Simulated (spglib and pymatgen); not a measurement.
HoAl$_{3}$Cu structure problem

```yaml
crystal:
  lattice:
    - [-2.04831, 2.04831, 5.30987]
    - [2.04831, -2.04831, 5.30987]
    - [2.04831, 2.04831, -5.30987]
  atoms:
    - { symbol: Ho, position: [0.99542, 0.99542, 0.00000] }
    - { symbol: Al, position: [0.40155, 0.40155, 0.00000] }
    - { symbol: Al, position: [0.74208, 0.24208, 0.50000] }
    - { symbol: Al, position: [0.24208, 0.74208, 0.50000] }
    - { symbol: Cu, position: [0.61998, 0.61998, 0.00000] }
```

Problem. Convert this structure to an XYZ file.

Solution. 
```xyz
5
Lattice="-2.0483 2.0483 5.3099 2.0483 -2.0483 5.3099 2.0483 2.0483 -5.3099" Properties=species:S:1:pos:R:3 pbc="T T T"
Ho     0.0000     0.0000    10.5711
Al     0.0000     0.0000     4.2644
Al     0.0000     2.0483     2.5708
Al     2.0483     0.0000     2.5708
Cu     0.0000     0.0000     6.5840
```

Coordinates from mp-1224113 of the Materials Project (computed, not measured). Analysis: spglib and pymatgen, 0.01 Å.
